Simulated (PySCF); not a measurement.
Gas-phase reaction: SeF6 → SeF4 + 2 F

Method: PySCF energies (xtb for GFN2) plus ideal-gas RRHO corrections (1 bar). † marks an energy on the PBE0/def2-TZVP geometry and frequencies; other levels use their own. MP2 freezes the core. 6-31G* has spherical d functions here. Open shells (unrestricted): F (multiplicity 2, electronic degeneracy 6); the rest are closed-shell singlets. GFN2 has no spin-polarisation term. Spin-orbit splitting is ignored; it lowers the true energy and changes the entropy of F. B3LYP is the form with VWN-RPA correlation. Se: all electrons, no relativistic terms. MP2 isn't extrapolated to the basis-set limit; its ΔH°(298 K) is 535.5 kJ in def2-SVP and 586.6 kJ in def2-TZVPP. The harmonic model lacks anharmonicity and excited electronic states, which grow with temperature; levels with a mode under 35 cm⁻¹ are left out. Warning, point group unlike the PBE0 one: SeF4 (GFN2-xTB).

ΔH° and ΔS° at 298 K: B3LYP/6-31G* 493 kJ, 316 J/K; BLYP/def2-TZVP† 473 kJ, 319 J/K; GFN2-xTB 482 kJ, 299 J/K; HF/6-31G* 216 kJ, 319 J/K; MP2/def2-SVP† 536 kJ, 319 J/K.

Problem. With the heat capacities included, give log10 K (1 bar) at 1000, 1200, 1400, 1600, 2500 K from B3LYP/6-31G*, BLYP/def2-TZVP†, GFN2-xTB, HF/6-31G*, MP2/def2-SVP†.

Solution. 
```
T (K)  B3LYP/6-31G*  BLYP/def2-TZVP†  GFN2-xTB  HF/6-31G*  MP2/def2-SVP†
-----  ------------  ---------------  --------  ---------  -------------
1000           -9.2             -7.9      -9.6        5.5          -11.2
1200           -4.9             -3.8      -5.5        7.4           -6.5
1400           -1.9             -0.9      -2.5        8.7           -3.2
1600            0.4              1.3      -0.3        9.7           -0.7
2500            6.1              6.8       5.2       12.2            5.5
```
